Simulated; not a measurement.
# A single-molecule junction: (CH2)8 chain with acetylide ends, between Pd (111) faces with adatoms

Where do the molecule's levels lie against the Fermi level, and what passes?

Calculated with an electronic-structure code; DFT PBE, plane waves, PAW; relaxation of a junction, electrodes held but for their tips, in the first sound run; inputs show where later runs differ.

**1. The starting structure**

The cell holds 75 atoms: 47 Pd, 12 C and 16 H. Cell: a = 8.358 Å, b = 8.358 Å, c = 30.333 Å, α = 90.0°, β = 90.0°, γ = 60.0°. Electrodes: Pd (111) 3x3 face with an adatom; the apex atoms were set 17.003 Å apart; the free molecule is C#CCCCCCCCCC#C. Regions: lower lead, 28 atoms (28 Pd); bridge, 28 atoms (12 C and 16 H); upper lead, 19 atoms (19 Pd). The structure is stacked along c, and the current runs across the ab planes.

**2. Relaxation of the scattering region**

The bridge and the electrodes' tips relax, while 45 atoms stay at the lead's spacing, so that the ends still repeat as a lead.

Input file input.yaml:

```yaml
crystal:
  lattice:
    - [8.3580021536, 0.0, 0.0]
    - [4.1790010768, 7.2382421899, 0.0]
    - [0.0, 0.0, 30.33266997]
  atoms:
    - { symbol: Pd, position: [0.833333333, 0.833333333, 0.0] }
    - { symbol: Pd, position: [0.833333333, 0.166666667, 0.0] }
    - { symbol: Pd, position: [0.833333333, 0.5, 0.0] }
    - { symbol: Pd, position: [0.166666667, 0.833333333, 0.0] }
    - { symbol: Pd, position: [0.166666667, 0.166666667, 0.0] }
    - { symbol: Pd, position: [0.166666667, 0.5, 0.0] }
    - { symbol: Pd, position: [0.5, 0.833333333, 0.0] }
    - { symbol: Pd, position: [0.5, 0.166666667, 0.0] }
    - { symbol: Pd, position: [0.5, 0.5, 0.0] }
    - { symbol: Pd, position: [0.944444444, 0.944444444, 0.07499373] }
    - { symbol: Pd, position: [0.944444444, 0.277777778, 0.07499373] }
    - { symbol: Pd, position: [0.944444444, 0.611111111, 0.07499373] }
    - { symbol: Pd, position: [0.277777778, 0.944444444, 0.07499373] }
    - { symbol: Pd, position: [0.277777778, 0.277777778, 0.07499373] }
    - { symbol: Pd, position: [0.277777778, 0.611111111, 0.07499373] }
    - { symbol: Pd, position: [0.611111111, 0.944444444, 0.07499373] }
    - { symbol: Pd, position: [0.611111111, 0.277777778, 0.07499373] }
    - { symbol: Pd, position: [0.611111111, 0.611111111, 0.07499373] }
    - { symbol: Pd, position: [0.055555556, 0.055555556, 0.14998746] }
    - { symbol: Pd, position: [0.055555556, 0.388888889, 0.14998746] }
    - { symbol: Pd, position: [0.055555556, 0.722222222, 0.14998746] }
    - { symbol: Pd, position: [0.388888889, 0.055555556, 0.14998746] }
    - { symbol: Pd, position: [0.388888889, 0.388888889, 0.14998746] }
    - { symbol: Pd, position: [0.388888889, 0.722222222, 0.14998746] }
    - { symbol: Pd, position: [0.722222222, 0.055555556, 0.14998746] }
    - { symbol: Pd, position: [0.722222222, 0.388888889, 0.14998746] }
    - { symbol: Pd, position: [0.722222222, 0.722222222, 0.14998746] }
    - { symbol: Pd, position: [0.5, 0.5, 0.219731629] }
    - { symbol: C, position: [0.509865595, 0.537017554, 0.287106564] }
    - { symbol: C, position: [0.515619451, 0.558424495, 0.326101821] }
    - { symbol: C, position: [0.52211038, 0.585137766, 0.373873681] }
    - { symbol: C, position: [0.702908927, 0.433399427, 0.393746031] }
    - { symbol: C, position: [0.72535273, 0.463064371, 0.442671263] }
    - { symbol: C, position: [0.58447547, 0.449656723, 0.47235725] }
    - { symbol: C, position: [0.622911073, 0.464536963, 0.521075853] }
    - { symbol: C, position: [0.482040764, 0.451613769, 0.550836131] }
    - { symbol: C, position: [0.520465596, 0.466461485, 0.599531279] }
    - { symbol: C, position: [0.379765524, 0.453511487, 0.629288859] }
    - { symbol: C, position: [0.417322834, 0.467959561, 0.676040255] }
    - { symbol: C, position: [0.447622064, 0.479711036, 0.714250914] }
    - { symbol: H, position: [0.508318725, 0.720700812, 0.380041727] }
    - { symbol: H, position: [0.403824045, 0.58538246, 0.389479023] }
    - { symbol: H, position: [0.713321184, 0.29822944, 0.389184368] }
    - { symbol: H, position: [0.819778711, 0.427450711, 0.375758784] }
    - { symbol: H, position: [0.715852405, 0.597755348, 0.447187825] }
    - { symbol: H, position: [0.865045258, 0.358121168, 0.452850475] }
    - { symbol: H, position: [0.589214367, 0.317879631, 0.466496032] }
    - { symbol: H, position: [0.444538557, 0.56012369, 0.46428598] }
    - { symbol: H, position: [0.618640179, 0.596126211, 0.52691748] }
    - { symbol: H, position: [0.762495315, 0.353920185, 0.529529974] }
    - { symbol: H, position: [0.342428359, 0.562236515, 0.542405396] }
    - { symbol: H, position: [0.48632742, 0.320030408, 0.544975917] }
    - { symbol: H, position: [0.516830061, 0.597845639, 0.605376346] }
    - { symbol: H, position: [0.660431551, 0.356206128, 0.607945909] }
    - { symbol: H, position: [0.23995263, 0.563938528, 0.621018182] }
    - { symbol: H, position: [0.383781617, 0.322017031, 0.623610229] }
    - { symbol: Pd, position: [0.5, 0.5, 0.780268371] }
    - { symbol: Pd, position: [0.277777778, 0.277777778, 0.85001254] }
    - { symbol: Pd, position: [0.277777778, 0.611111111, 0.85001254] }
    - { symbol: Pd, position: [0.277777778, 0.944444444, 0.85001254] }
    - { symbol: Pd, position: [0.611111111, 0.277777778, 0.85001254] }
    - { symbol: Pd, position: [0.611111111, 0.611111111, 0.85001254] }
    - { symbol: Pd, position: [0.611111111, 0.944444444, 0.85001254] }
    - { symbol: Pd, position: [0.944444444, 0.277777778, 0.85001254] }
    - { symbol: Pd, position: [0.944444444, 0.611111111, 0.85001254] }
    - { symbol: Pd, position: [0.944444444, 0.944444444, 0.85001254] }
    - { symbol: Pd, position: [0.388888889, 0.388888889, 0.92500627] }
    - { symbol: Pd, position: [0.388888889, 0.722222222, 0.92500627] }
    - { symbol: Pd, position: [0.388888889, 0.055555556, 0.92500627] }
    - { symbol: Pd, position: [0.722222222, 0.388888889, 0.92500627] }
    - { symbol: Pd, position: [0.722222222, 0.722222222, 0.92500627] }
    - { symbol: Pd, position: [0.722222222, 0.055555556, 0.92500627] }
    - { symbol: Pd, position: [0.055555556, 0.388888889, 0.92500627] }
    - { symbol: Pd, position: [0.055555556, 0.722222222, 0.92500627] }
    - { symbol: Pd, position: [0.055555556, 0.055555556, 0.92500627] }
kpoints:
  mp_grid: { grid: [2, 2, 1] }
scf:
  occupations: { method: fermi_dirac, width: 0.1 }
hamiltonian:
  xc: pbe
relax:
  constraints:
    - { sites: [0, 1, 2, 3, 4, 5, 6, 7, 8, 9, 10, 11, 12, 13, 14, 15, 16, 17, 18, 19, 20, 21, 22, 23, 24, 25, 26, 57, 58, 59, 60, 61, 62, 63, 64, 65, 66, 67, 68, 69, 70, 71, 72, 73, 74] }
  f_tol: 0.05
  max_steps: 35
```

The run is started by

```bash
dft run input.yaml --threads 16 --pin off --max-ram 61440MiB --backend cuda --events-out ev --progress --plain --runs-dir out
```

Numbers of over 12 decimals in the logs are rounded to 6 here.

What it wrote:

```text
Engine: dft, aarch64-unknown-linux-gnu
Pseudopotentials: kind: paw
Pseudopotential: Pd, paw, valence charge 18, recommended cutoff 420 eV (normal), Pd.paw
Pseudopotential: C, paw, valence charge 4, recommended cutoff 420 eV (normal), C.paw
Pseudopotential: H, paw, valence charge 1, recommended cutoff 420 eV (normal), H.paw
Functional definition: PBE
  parameter kappa = 0.804
  parameter beta = 0.066725
  exchange = pbe_x(kappa = kappa, mu = beta*pi^2/3)
  correlation = pbe_c(beta = beta)
device memory: the entry about to start is reckoned to put 19.7 GiB on a device that reports 182.5 GiB free
GPU FFT provider: cuFFT
GPU libraries: cuBLAS 13.8.1, cuFFT 12.4.0, cuSOLVER 12.3.2
GPU matrix products: emulated (plane waves: as basis.precision tells), large ones in fixed point in workspaces of 1.00 GiB
Crystal: 75 atoms, lattice volume = 1835.043 Å³
Basis set: ecut = 420 eV, 35729 PW (Γ), exchange–correlation on 120×120×432 points (8 copies of the dense FFT grid, shifted against one another)
Bands: 546, of which v1, the nominal top of the filled ones, is band 455 counted from 1 (454 counted from 0)
Symmetry: 1 space group operations
Space group: P1 (ITA 1), of the structure as read, at distance tolerance 1.2e-4 Å
k-points: 4
Non-local potential: Pd, projectors of the file, l = 0: 2, l = 1: 2, l = 2: 2, l = 3: 1
Non-local potential: C, projectors of the file, l = 0: 2, l = 1: 2, l = 2: 1
Non-local potential: H, projectors of the file, l = 0: 2, l = 1: 1
PAW form: soft (Blöchl's): semilocal exchange-correlation on the pseudo side does not see the compensation charge
PAW one-centre angular grid: Pd, 590 points (default); XC on 64 Gauss nodes
PAW one-centre angular grid: C, 110 points (default); XC on 64 Gauss nodes
PAW one-centre angular grid: H, 110 points (default); XC on 64 Gauss nodes
Initial density: superposition of atomic densities (neutral atoms: chi_scale 0, normalization atom), corrected by the library's trained network
Initial wavefunctions: pseudopotential atomic-orbital guess
GPU buffer pool allocated for 777600 grid points (all kernels)
GPU transforms: local potential and band sums: pruned to the plane-wave sphere, on 60×60×216
Functional: x = pbe(κ = 0.804, μ = 0.219515), c = pbe(β = 0.066725)
SCF iter   1: F=—  HF=-330978.347930 eV  |F-HF|=—  |Δ(HF+E_count)|=         —  Δρ=1.57e-2  dr2=4.99e1  ethr=1.77e-3  ⟨swp⟩=6.5  Hψ=7985  notcnv=0  defer=192
preconditioner: auto → LDOS  [metal: Δε(μ)=0.007 eV  Ē_g=7.168 eV  σ=0.100 eV  W_gap=0.02  n_scr=448 (ndim 8)  ℏωp=20.0 eV  f_vac=0.478  D(μ)=94.24/eV (n_scr^D=850)  β→1.0]
SCF iter   2: F=—  HF=-330978.360901 eV  |F-HF|=—  |Δ(HF+E_count)|=   1.30e-2  Δρ=2.15e-2  dr2=7.34e1  ethr=1.77e-3  ⟨swp⟩=2.2  Hψ=3724  notcnv=0  defer=205
SCF iter   3: F=—  HF=-330977.358581 eV  |F-HF|=—  |Δ(HF+E_count)|=    1.00e0  Δρ=6.29e-3  dr2=1.81e0  ethr=1.77e-3  ⟨swp⟩=2.0  Hψ=2524  notcnv=0  defer=201
SCF iter   4: F=—  HF=-330977.369314 eV  |F-HF|=—  |Δ(HF+E_count)|=   1.07e-2  Δρ=5.01e-3  dr2=2.39e0  ethr=1.99e-4  ⟨swp⟩=2.0  Hψ=3161  notcnv=0  defer=201
SCF iter   5: F=—  HF=-330977.346437 eV  |F-HF|=—  |Δ(HF+E_count)|=   2.29e-2  Δρ=4.38e-3  dr2=2.84e0  ethr=1.99e-4  ⟨swp⟩=1.2  Hψ=2517  notcnv=0  defer=205
SCF iter   6: F=—  HF=-330977.304586 eV  |F-HF|=—  |Δ(HF+E_count)|=   4.19e-2  Δρ=1.85e-3  dr2=5.73e-1  ethr=1.99e-4  ⟨swp⟩=1.2  Hψ=1980  notcnv=0  defer=205
SCF iter   7: F=—  HF=-330977.303182 eV  |F-HF|=—  |Δ(HF+E_count)|=   1.40e-3  Δρ=9.05e-4  dr2=1.56e-1  ethr=6.30e-5  ⟨swp⟩=1.0  Hψ=1979  notcnv=0  defer=205
SCF iter   8: F=—  HF=-330977.308591 eV  |F-HF|=—  |Δ(HF+E_count)|=   5.41e-3  Δρ=5.86e-4  dr2=6.67e-2  ethr=1.71e-5  ⟨swp⟩=1.8  Hψ=2395  notcnv=0  defer=205
SCF iter   9: F=—  HF=-330977.314942 eV  |F-HF|=—  |Δ(HF+E_count)|=   6.35e-3  Δρ=4.08e-4  dr2=3.17e-2  ethr=7.33e-6  ⟨swp⟩=1.5  Hψ=2122  notcnv=0  defer=205
SCF iter  10: F=—  HF=-330977.289812 eV  |F-HF|=—  |Δ(HF+E_count)|=   2.51e-2  Δρ=1.81e-4  dr2=6.01e-3  ethr=3.49e-6  ⟨swp⟩=2.0  Hψ=2239  notcnv=0  defer=205
SCF iter  11: F=—  HF=-330977.289354 eV  |F-HF|=—  |Δ(HF+E_count)|=   4.58e-4  Δρ=7.50e-5  dr2=2.04e-4  ethr=6.61e-7  ⟨swp⟩=2.0  Hψ=3015  notcnv=0  defer=205
SCF iter  12: F=—  HF=-330977.289349 eV  |F-HF|=—  |Δ(HF+E_count)|=   4.81e-6  Δρ=4.38e-5  dr2=7.32e-5  ethr=2.24e-8  ⟨swp⟩=2.0  Hψ=3073  notcnv=0  defer=205
SCF iter  13: F=-330977.289336 eV  HF=-330977.289345 eV  |F-HF|=8.93e-6  |Δ(HF+E_count)|=   3.72e-6  Δρ=1.77e-5  dr2=1.12e-5  ethr=6.87e-9  ⟨swp⟩=3.2  Hψ=5109  notcnv=0
SCF 1 converged in 13 iterations: F = -330977.289336 eV  dr2 = 1.12e-5
  greatest PAW one-centre occupation: 0.999 electrons in one spin orbital (limit 2), on the Pd atom at site 57 (counted from 0), in its partial waves of l = 0
relax step   1: F+E_penalty+E_count = -330977.28933633 eV  Δ(F+E_penalty+E_count) = +0.000e0 eV  max|allowed force component| = 4.826e0 eV/Å  Δτ_max = 0.0000 Å  (13 SCF iters, dr2 threshold 6.25e-5 eV, accepted)
device memory: the entry about to start is reckoned to put 18.6 GiB (of the 19.7 GiB reckoned in all, the device holds 1.2 GiB already) on a device that reports 181.3 GiB free
GPU FFT provider: cuFFT
GPU libraries: cuBLAS 13.8.1, cuFFT 12.4.0, cuSOLVER 12.3.2
GPU matrix products: emulated (plane waves: as basis.precision tells), large ones in fixed point in workspaces of 1.00 GiB
Initial density: handed on by an earlier stage of this run
Initial wavefunctions: those handed on with the density
GPU buffer pool allocated for 777600 grid points (all kernels)
GPU transforms: local potential and band sums: pruned to the plane-wave sphere, on 60×60×216
iter 1 solved again at ethr=1.30e-3 eV; its pass at ethr=3.10e-3 eV (dr2=1.18e1 eV) is discarded
SCF iter   1: F=—  HF=-330978.420361 eV  |F-HF|=—  |Δ(HF+E_count)|=         —  Δρ=1.66e-2  dr2=1.16e1  ethr=1.30e-3  ⟨swp⟩=1.5  Hψ=8204  notcnv=0  defer=197
preconditioner: auto → LDOS  [metal: Δε(μ)=0.011 eV  Ē_g=7.416 eV  σ=0.100 eV  W_gap=0.03  n_scr=448 (ndim 8)  ℏωp=20.0 eV  f_vac=0.478  D(μ)=99.45/eV (n_scr^D=936)  β→1.0]
SCF iter   2: F=—  HF=-330977.817709 eV  |F-HF|=—  |Δ(HF+E_count)|=   6.03e-1  Δρ=5.30e-3  dr2=1.51e0  ethr=1.27e-3  ⟨swp⟩=2.0  Hψ=3208  notcnv=0  defer=197
SCF iter   3: F=—  HF=-330977.806333 eV  |F-HF|=—  |Δ(HF+E_count)|=   1.14e-2  Δρ=3.69e-3  dr2=3.68e-1  ethr=1.65e-4  ⟨swp⟩=2.0  Hψ=3738  notcnv=0  defer=202
SCF iter   4: F=—  HF=-330977.747937 eV  |F-HF|=—  |Δ(HF+E_count)|=   5.84e-2  Δρ=1.31e-3  dr2=7.54e-2  ethr=4.05e-5  ⟨swp⟩=3.0  Hψ=3675  notcnv=0  defer=202
[...]
atom   2  Pd     0.00037270    -0.00026329    -0.00065316
  atom   3  Pd     0.01389880     0.00106707     0.00156756
  atom   4  Pd    -0.00036879     0.00105640    -0.00057400
  atom   5  Pd    -0.00078978    -0.00096467    -0.08052646
  atom   6  Pd    -0.01441861    -0.00064062    -0.00190453
  atom   7  Pd     0.00839931     0.01176940     0.00285985
  atom   8  Pd    -0.00736498    -0.01223300    -0.00067295
  atom   9  Pd    -0.00159515     0.00119797     0.00102526
  atom  10  Pd    -0.01301772    -0.00613878    -0.02072354
  atom  11  Pd    -0.03979444     0.01080745     0.04558934
  atom  12  Pd     0.00667033     0.00958531     0.00319593
  atom  13  Pd    -0.00949895    -0.04921375     0.05532913
  atom  14  Pd    -0.01492609    -0.00978270    -0.00556909
  atom  15  Pd    -0.04021726     0.02554827    -0.07653816
  atom  16  Pd     0.01157103     0.00187909     0.00482677
  atom  17  Pd     0.00183545    -0.04960752    -0.07777067
  atom  18  Pd     0.04794849     0.02774345    -0.09330935
  atom  19  Pd     0.00835134     0.00557456    -0.04100779
  atom  20  Pd     0.00454490    -0.01434416    -0.04573091
  atom  21  Pd     0.00456777    -0.01203311     0.02230918
  atom  22  Pd    -0.00893555     0.01178504    -0.04518214
  atom  23  Pd    -0.24997828    -0.14191502    -0.00234896
  atom  24  Pd     0.00143911     0.30223790     0.08177387
  atom  25  Pd    -0.00733780     0.01491533     0.02618391
  atom  26  Pd     0.27457625    -0.15202099     0.05902662
  atom  27  Pd     0.00623990     0.00272056     0.01858820
  atom  28  Pd     0.00333292     0.00165402     0.00500756
  atom  29  C      0.00148111     0.00156382     0.00401467
  atom  30  C      0.00257119     0.00223085     0.00044456
  atom  31  C     -0.00006553     0.00257484    -0.00568771
  atom  32  C      0.00119454     0.00136265     0.00234296
  atom  33  C     -0.00461698    -0.00127419     0.00235264
  atom  34  C      0.00280571     0.00086413    -0.00396926
  atom  35  C     -0.00031078     0.00151645     0.00047733
  atom  36  C     -0.00192613     0.00050857     0.00044743
  atom  37  C     -0.00181724     0.00036299    -0.00228702
  atom  38  C      0.00009608    -0.00120656    -0.00179252
  atom  39  C     -0.00239928    -0.00072682     0.00485397
  atom  40  C     -0.00281814    -0.00243320    -0.01201368
[...]
atom  64  Pd    -0.00930566     0.01668987    -0.02718025
  atom  65  Pd    -0.00995205     0.01267509     0.04549291
  atom  66  Pd    -0.00790494    -0.00388905     0.04110086
  atom  67  Pd    -0.04648537    -0.02667676     0.09216355
  atom  68  Pd    -0.00226404     0.04835738     0.07648133
  atom  69  Pd    -0.01220416    -0.00316642    -0.00263963
  atom  70  Pd     0.04263599    -0.02662260     0.07734970
  atom  71  Pd     0.02752781     0.01439098     0.01750974
  atom  72  Pd     0.01092062     0.04441850    -0.05121981
  atom  73  Pd    -0.00961222    -0.00857615    -0.00438687
  atom  74  Pd     0.05120344    -0.01818044    -0.06044286
  atom  75  Pd     0.01119109     0.00774415     0.01816487
  max |Σ_I F_I| component: 2.50e-5 eV/Å
--- Relaxed structure (6 steps of the walk, 6 accepted, 0 SCFs on fresh bases) ---
  F+E_penalty+E_count = -330977.80447701 eV   max|allowed force component| = 1.201e-2 eV/Å
  atoms:
    - { symbol: Pd, position: [0.833333, 0.833333333, 0.0] }
    - { symbol: Pd, position: [0.833333, 0.166666667, 0.0] }
    - { symbol: Pd, position: [0.833333, 0.5, 0.0] }
    - { symbol: Pd, position: [0.166667, 0.833333333, 0.0] }
    - { symbol: Pd, position: [0.166666667, 0.166666667, 0.0] }
    - { symbol: Pd, position: [0.166666667, 0.5, 0.0] }
    - { symbol: Pd, position: [0.5, 0.833333333, 0.0] }
    - { symbol: Pd, position: [0.5, 0.166666667, 0.0] }
    - { symbol: Pd, position: [0.500000, 0.5, 0.0] }
    - { symbol: Pd, position: [0.944444, 0.944444, 0.07499373] }
    - { symbol: Pd, position: [0.944444, 0.277778, 0.07499373] }
    - { symbol: Pd, position: [0.944444, 0.611111111, 0.07499373] }
    - { symbol: Pd, position: [0.277778, 0.944444, 0.07499373] }
    - { symbol: Pd, position: [0.277777778, 0.277778, 0.07499373] }
    - { symbol: Pd, position: [0.277778, 0.611111111, 0.07499373] }
    - { symbol: Pd, position: [0.611111111, 0.944444, 0.07499373] }
    - { symbol: Pd, position: [0.611111111, 0.277778, 0.07499373] }
    - { symbol: Pd, position: [0.611111111, 0.611111111, 0.07499373] }
    - { symbol: Pd, position: [0.055556, 0.055556, 0.14998746] }
    - { symbol: Pd, position: [0.055556, 0.388889, 0.14998746] }
    - { symbol: Pd, position: [0.055556, 0.722222, 0.14998746] }
    - { symbol: Pd, position: [0.388889, 0.055556, 0.14998746] }
    - { symbol: Pd, position: [0.388888889, 0.388889, 0.14998746] }
    - { symbol: Pd, position: [0.388889, 0.722222, 0.14998746] }
    - { symbol: Pd, position: [0.722222222, 0.055556, 0.14998746] }
    - { symbol: Pd, position: [0.722222, 0.388889, 0.14998746] }
    - { symbol: Pd, position: [0.722222, 0.722222, 0.14998746] }
    - { symbol: Pd, position: [0.499848, 0.498724, 0.218116] }
    - { symbol: C, position: [0.518954, 0.538319, 0.280035] }
    - { symbol: C, position: [0.520113, 0.558041, 0.320506] }
    - { symbol: C, position: [0.520055, 0.582583, 0.368076] }
    - { symbol: C, position: [0.692755, 0.429543, 0.391849] }
    - { symbol: C, position: [0.707293, 0.467406, 0.440855] }
    - { symbol: C, position: [0.570106, 0.455087, 0.472389] }
    - { symbol: C, position: [0.610615, 0.472391, 0.521036] }
    - { symbol: C, position: [0.479654, 0.456884, 0.553943] }
    - { symbol: C, position: [0.525814, 0.469079, 0.602366] }
    - { symbol: C, position: [0.391181, 0.452895, 0.634571] }
    - { symbol: C, position: [0.426105, 0.462688, 0.681273] }
    - { symbol: C, position: [0.451988, 0.472034, 0.721176] }
    - { symbol: H, position: [0.509652, 0.717486, 0.374685] }
    - { symbol: H, position: [0.393735, 0.592122, 0.382094] }
    - { symbol: H, position: [0.695614, 0.297159, 0.388046] }
    - { symbol: H, position: [0.815519, 0.413613, 0.374564] }
    - { symbol: H, position: [0.695598, 0.604359, 0.444231] }
    - { symbol: H, position: [0.848274, 0.366957, 0.451866] }
    - { symbol: H, position: [0.575481, 0.321728, 0.467338] }
    - { symbol: H, position: [0.427536, 0.562916, 0.464473] }
    - { symbol: H, position: [0.605959, 0.605416, 0.526036] }
    - { symbol: H, position: [0.753829, 0.364596, 0.528536] }
    - { symbol: H, position: [0.336505, 0.566437, 0.547078] }
    - { symbol: H, position: [0.482565, 0.324876, 0.548537] }
    - { symbol: H, position: [0.522034, 0.600770, 0.608398] }
    - { symbol: H, position: [0.667592, 0.359032, 0.609805] }
    - { symbol: H, position: [0.248722, 0.562705, 0.626987] }
    - { symbol: H, position: [0.393918, 0.321340, 0.628303] }
    - { symbol: Pd, position: [0.501253, 0.499978, 0.781855] }
    - { symbol: Pd, position: [0.277777778, 0.277778, 0.85001254] }
    - { symbol: Pd, position: [0.277778, 0.611111111, 0.85001254] }
    - { symbol: Pd, position: [0.277778, 0.944444, 0.85001254] }
    - { symbol: Pd, position: [0.611111111, 0.277778, 0.85001254] }
    - { symbol: Pd, position: [0.611111111, 0.611111111, 0.85001254] }
    - { symbol: Pd, position: [0.611111111, 0.944444, 0.85001254] }
    - { symbol: Pd, position: [0.944444, 0.277778, 0.85001254] }
    - { symbol: Pd, position: [0.944444, 0.611111111, 0.85001254] }
    - { symbol: Pd, position: [0.944444, 0.944444, 0.85001254] }
    - { symbol: Pd, position: [0.388888889, 0.388889, 0.92500627] }
    - { symbol: Pd, position: [0.388889, 0.722222, 0.92500627] }
    - { symbol: Pd, position: [0.388889, 0.055556, 0.92500627] }
    - { symbol: Pd, position: [0.722222, 0.388889, 0.92500627] }
    - { symbol: Pd, position: [0.722222, 0.722222, 0.92500627] }
    - { symbol: Pd, position: [0.722222222, 0.055556, 0.92500627] }
    - { symbol: Pd, position: [0.055556, 0.388889, 0.92500627] }
    - { symbol: Pd, position: [0.055556, 0.722222, 0.92500627] }
    - { symbol: Pd, position: [0.055556, 0.055556, 0.92500627] }
[key lines of the parts left out:]
SCF converged after 10 iterations
Free energy (F): -330977.804477 eV
Fermi energy:    4.988403 eV
```

It took 8 s on 1 × NVIDIA GB200 with 16 threads of Arm Neoverse V2, shared host; peak memory 1.7 GiB.

(Part 1 of 4 ends here.)

[Logs are printed without paths, hosts, clocks, repeated set-up lines and the standing remarks that a program may print on its own settings, such as how far it seeks lower states.]

[Hosts, paths, dates, database ids (printed as entryN), source tags and the programs' standing remarks are cut or masked in the printed files.]
